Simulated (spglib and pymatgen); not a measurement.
This cell was written in a non-standard basis with a shifted origin.

```xyz
14
Lattice="-5.2502 5.2502 0.0000 5.2502 0.0000 5.2502 10.5004 0.0000 0.0000" Properties=species:S:1:pos:R:3 pbc="T T T"
S      2.3306     2.5669     1.9068
S      2.4228     5.1920     4.5319
S      7.5808     5.0998     4.6241
S      5.0479     2.5669     4.6241
S      4.9557     5.1920     1.9990
S     10.2059     2.4747     4.5319
S      7.6730     2.4747     1.9990
S     -0.2023     5.0998     1.9068
Sc     2.3767     5.1459     1.9529
Sc    -0.2484     2.5208     1.9529
Sc     5.0018     5.1459     4.5780
Sc     7.6269     2.5208     4.5780
Zn     6.3144     3.8334     0.6404
Zn     3.6893     1.2083     3.2655
```

Task: What is the symmetry of this crystal? Give space group, standard cell and sites.

Result: Cubic, point group m-3m, Pearson symbol cF56, spinel structure; the primitive cell holds 14 atoms. Sites, in one of the equivalent choices of origin:

Space group Fd-3m, origin choice 1 (No. 227); a = b = c = 10.5004 Å, α = β = γ = 90.00°

| atom | site | symmetry | x | y | z |
|---|---|---|---|---|---|
| Sc | 16c | .-3m | 0.1250 | 0.1250 | 0.1250 |
| Zn | 8b | -43m | 0.5000 | 0.5000 | 0.5000 |
| S | 32e | .3m | 0.3706 | 0.3706 | 0.3706 |

Coordinates from mp-1001012 of the Materials Project (computed, not measured). Worked out with spglib and pymatgen to 0.01 Å.
